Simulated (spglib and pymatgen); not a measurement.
Space group P-31c (No. 163); a = b = 5.191 Å, c = 9.835 Å, α = β = 90.00°, γ = 120.00°

```tsv
atom	site	symmetry	x	y	z
Y	2b	-3..	0.0000	0.0000	0.0000
Cr	2c	3.2	0.3333	0.6667	0.2500
Te	2d	3.2	0.6667	0.3333	0.2500
O	12i	1	0.3653	0.0099	0.3603
```

Q: List all atoms of the conventional cell.

A: 18 atoms, in fractional coordinates:

| atom | x | y | z |
|---|---|---|---|
| Y | 0.0000 | 0.0000 | 0.0000 |
| Y | 0.0000 | 0.0000 | 0.5000 |
| Cr | 0.3333 | 0.6667 | 0.2500 |
| Cr | 0.6667 | 0.3333 | 0.7500 |
| Te | 0.3333 | 0.6667 | 0.7500 |
| Te | 0.6667 | 0.3333 | 0.2500 |
| O | 0.0099 | 0.3653 | 0.8603 |
| O | 0.0099 | 0.6446 | 0.6397 |
| O | 0.3554 | 0.3653 | 0.6397 |
| O | 0.3554 | 0.9901 | 0.8603 |
| O | 0.3653 | 0.0099 | 0.3603 |
| O | 0.3653 | 0.3554 | 0.1397 |
| O | 0.6347 | 0.6446 | 0.8603 |
| O | 0.6347 | 0.9901 | 0.6397 |
| O | 0.6446 | 0.0099 | 0.1397 |
| O | 0.6446 | 0.6347 | 0.3603 |
| O | 0.9901 | 0.3554 | 0.3603 |
| O | 0.9901 | 0.6347 | 0.1397 |

The structure is the DFT-relaxed one (GGA, GGA+U or r2SCAN) of Materials Project entry mp-1105234. Analysis: spglib and pymatgen, 0.01 Å.
